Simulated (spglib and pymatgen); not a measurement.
```cif
data_Mn4Si4Yb2
_chemical_formula_sum 'Yb2 Mn4 Si4'
_space_group_name_H-M_alt 'I4/mmm'
_space_group_IT_number 139
_space_group_name_Hall '-I 4 2'
_cell_length_a 3.92952
_cell_length_b 3.92952
_cell_length_c 10.34200
_cell_angle_alpha 90.000
_cell_angle_beta 90.000
_cell_angle_gamma 90.000
loop_
_atom_site_label
_atom_site_type_symbol
_atom_site_symmetry_multiplicity
_atom_site_Wyckoff_symbol
_atom_site_fract_x
_atom_site_fract_y
_atom_site_fract_z
_atom_site_occupancy
Yb1 Yb 2 a 0.00000 0.00000 0.00000 1
Mn1 Mn 4 d 0.00000 0.50000 0.25000 1
Si1 Si 4 e 0.00000 0.00000 0.37674 1
```

Task: List the strongest reflections for Cu Kα radiation (λ = 1.54184 Å).

Result: Simulated powder pattern, Cu Kα, λ = 1.54184 Å (kinematic, ideal powder, no thermal factors, no anomalous dispersion; the 30 strongest lines at most, above 1 %, up to 2θ = 90°):

| 2θ (°) | d (Å) | I/Imax (%) | hkl |
|---|---|---|---|
| 17.15 | 5.171 | 5.9 | (002) |
| 24.23 | 3.673 | 59 | (101) |
| 32.22 | 2.779 | 12 | (110) |
| 34.61 | 2.591 | 65 | (103) |
| 34.70 | 2.586 | 19 | (004) |
| 36.72 | 2.448 | 100 | (112) |
| 46.20 | 1.965 | 37 | (200) |
| 49.64 | 1.837 | 2.5 | (202) |
| 49.82 | 1.830 | 24 | (105) |
| 52.84 | 1.733 | 16 | (211) |
| 59.00 | 1.566 | 28 | (213) |
| 59.05 | 1.564 | 16 | (204) |
| 63.51 | 1.465 | 19 | (116) |
| 67.41 | 1.389 | 11 | (220) |
| 67.76 | 1.383 | 4.0 | (107) |
| 70.14 | 1.342 | 1.1 | (222) |
| 70.29 | 1.339 | 17 | (215) |
| 72.78 | 1.299 | 3.1 | (301) |
| 73.22 | 1.293 | 4.5 | (008) |
| 76.69 | 1.243 | 2.5 | (310) |
| 78.04 | 1.224 | 6.3 | (303) |
| 78.09 | 1.224 | 6.6 | (224) |
| 79.29 | 1.208 | 20 | (312) |
| 82.25 | 1.172 | 2.1 | (118) |
| 85.95 | 1.131 | 4.3 | (217) |
| 88.32 | 1.107 | 4.9 | (305) |
| 88.69 | 1.103 | 1.8 | (109) |

The structure is the DFT-relaxed one (GGA, GGA+U or r2SCAN) of Materials Project entry mp-13398. (spglib and pymatgen; tolerance 0.01 Å.)
